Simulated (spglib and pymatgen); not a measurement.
This cell was written in a non-standard basis with a shifted origin.

```yaml
crystal:
  lattice:
    - [5.77650, 0.74993, 3.06479]
    - [-1.04205, 2.87491, -5.82857]
    - [-0.98048, 7.25096, 0.01631]
  atoms:
    - { symbol: Mo, position: [0.31758, 0.42567, 0.41730] }
    - { symbol: Mo, position: [0.81758, 0.92567, 0.41730] }
    - { symbol: Nb, position: [0.82196, 0.42111, 0.41748] }
    - { symbol: Nb, position: [0.32196, 0.92111, 0.41748] }
    - { symbol: S, position: [0.06919, 0.93102, 0.66033] }
    - { symbol: S, position: [0.23038, 0.25617, 0.17399] }
    - { symbol: S, position: [0.56919, 0.43102, 0.66033] }
    - { symbol: S, position: [0.73833, 0.25467, 0.16755] }
    - { symbol: S, position: [0.07301, 0.42087, 0.66666] }
    - { symbol: S, position: [0.73038, 0.75617, 0.17399] }
    - { symbol: S, position: [0.57301, 0.92087, 0.66666] }
    - { symbol: S, position: [0.23833, 0.75467, 0.16755] }
```

**Question.** Reduce this cell to its standard setting and name the space group.

**Answer.** Monoclinic, point group m, Pearson symbol mP6; the primitive cell holds 6 atoms. Sites, in one of the equivalent choices of origin:

Space group Pm (No. 6); a = 5.703 Å, b = 3.286 Å, c = 6.538 Å, α = γ = 90.00°, β = 107.12°

```tsv
atom	site	symmetry	x	y	z
Nb	1b	m	0.4946	0.5000	0.9991
Mo	1a	m	0.0036	0.0000	0.9992
S	1a	m	0.4118	0.0000	0.2490
S	1b	m	0.9213	0.5000	0.2426
S	1b	m	0.7573	0.5000	0.7562
S	1a	m	0.2433	0.0000	0.7499
```

Coordinates from mp-1220404 of the Materials Project (computed, not measured). (spglib and pymatgen; tolerance 0.01 Å.)
